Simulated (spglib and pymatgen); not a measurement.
# Rb₂NaYBr₆ structure problem

Space group Fm-3m (No. 225); a = b = c = 11.417 Å, α = β = γ = 90.00°

| atom | site | symmetry | x | y | z |
|---|---|---|---|---|---|
| Rb | 8c | -43m | 0.2500 | 0.2500 | 0.2500 |
| Na | 4b | m-3m | 0.5000 | 0.5000 | 0.5000 |
| Y | 4a | m-3m | 0.0000 | 0.0000 | 0.0000 |
| Br | 24e | 4m.m | 0.0000 | 0.0000 | 0.2446 |

Problem. Compute the powder pattern for Cu Kα radiation (λ = 1.54184 Å).

Solution. Simulated powder pattern, Cu Kα, λ = 1.54184 Å (kinematic, ideal powder, no thermal factors, no anomalous dispersion; the 30 strongest lines at most, above 1 %, up to 2θ = 90°):

```csv
2θ (°),I/Imax (%),hkl
13.43,11,(111)
15.52,11,(200)
22.02,12,(220)
25.88,3.9,(311)
27.05,98,(222)
31.34,100,(400)
35.15,5.2,(420)
38.63,5.7,(422)
41.08,3.4,(511)+(333)
44.91,72,(440)
47.09,2.9,(531)
47.80,2.7,(442)+(600)
50.56,2.7,(620)
53.22,42,(622)
55.78,25,(444)
57.66,2.0,(551)+(711)
58.27,1.2,(640)
60.70,3.0,(642)
62.48,1.0,(553)+(731)
65.39,11,(800)
67.67,1.4,(644)+(820)
69.91,1.3,(822)+(660)
72.12,17,(662)
74.30,31,(840)
75.93,1.0,(911)+(753)
80.20,1.0,(931)
82.84,24,(844)
87.04,1.6,(862)+(10 2 0)
88.60,1.6,(951)+(773)
89.13,14,(10 2 2)+(666)
```

Coordinates from mp-1110697 of the Materials Project (computed, not measured). (spglib and pymatgen; tolerance 0.01 Å.)
